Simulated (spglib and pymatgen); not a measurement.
Space group Fd-3m, origin choice 1 (No. 227); a = 10.7538 Å, b = 10.7538 Å, c = 10.7538 Å, α = 90.00°, β = 90.00°, γ = 90.00°

| atom | site | symmetry | x | y | z |
|---|---|---|---|---|---|
| Pr | 16c | .-3m | 0.1250 | 0.1250 | 0.1250 |
| Zr | 16d | .-3m | 0.6250 | 0.6250 | 0.6250 |
| O | 48f | 2.mm | 0.0000 | 0.0000 | 0.2916 |
| O | 8a | -43m | 0.0000 | 0.0000 | 0.0000 |

### Question
Describe the stacking of atomic layers parallel to (211) and the surface mesh of an ideal cut.

### Answer
Surface mesh 7.604 Å × 18.626 Å, angle 90.0°, area 141.63 Å². The stacking repeats (up to a lateral shift) every 2.195 Å. Layers (atoms within 0.1 Å grouped), per mesh:

```tsv
layer	height (Å)	atoms	formal charge	gap to next (Å)
1	0.00	O2	-4	0.37
2	0.37	O2 Pr2 Zr2	+10	0.37
3	0.73	O2	-4	0.55
4	1.28	O4	-8	0.18
5	1.46	Pr2 Zr2	+14	0.18
6	1.65	O4	-8	0.55
```

With formal charges Pr +3, Zr +4, O -2: every repeat unit of whole layers carries a dipole, Tasker type III (polar); the ideal cut needs charge compensation.

Structure: Materials Project mp-559426, relaxed with DFT. By spglib and pymatgen, symprec 0.01 Å.
